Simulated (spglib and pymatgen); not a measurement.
**Mn(PtO2)3: one structure**

The cell below is in an arbitrary setting: basis, origin, orientation and order of atoms are not standard.

```
Mn(PtO2)3
1.0
    7.14328     0.00000     3.19658
   -3.57164    -5.02022     0.00000
    0.00000     0.00000    -3.19658
Mn O Pt
1 6 3
Direct
  0.08798   0.25837   0.35456
  0.93657   0.95555   0.70315
  0.23939   0.56119   0.00597
  0.67169   0.00297   0.93827
  0.24887   0.00297   0.51545
  0.50427   0.51377   0.77085
  0.92709   0.51377   0.19367
  0.58798   0.25837   0.85456
  0.08798   0.75837   0.85456
  0.58798   0.75837   0.35456
```

Q: Find the space group, the conventional cell and the occupied Wyckoff positions.

A: Orthorhombic, point group mmm, Pearson symbol oS20; the primitive cell holds 10 atoms. Sites, in one of the equivalent choices of origin:

Space group Cmmm (No. 65); a = 7.143 Å, b = 10.040 Å, c = 3.197 Å, α = β = γ = 90.00°

| atom | site | symmetry | x | y | z |
|---|---|---|---|---|---|
| Mn | 2b | mmm | 0.0000 | 0.5000 | 0.0000 |
| Pt | 2a | mmm | 0.0000 | 0.0000 | 0.0000 |
| Pt | 4f | ..2/m | 0.2500 | 0.2500 | 0.5000 |
| O | 8p | ..m | 0.2114 | 0.1277 | 0.0000 |
| O | 4j | m2m | 0.5000 | 0.1514 | 0.5000 |

Structure: Materials Project mp-18971, relaxed with DFT. By spglib and pymatgen, symprec 0.01 Å.
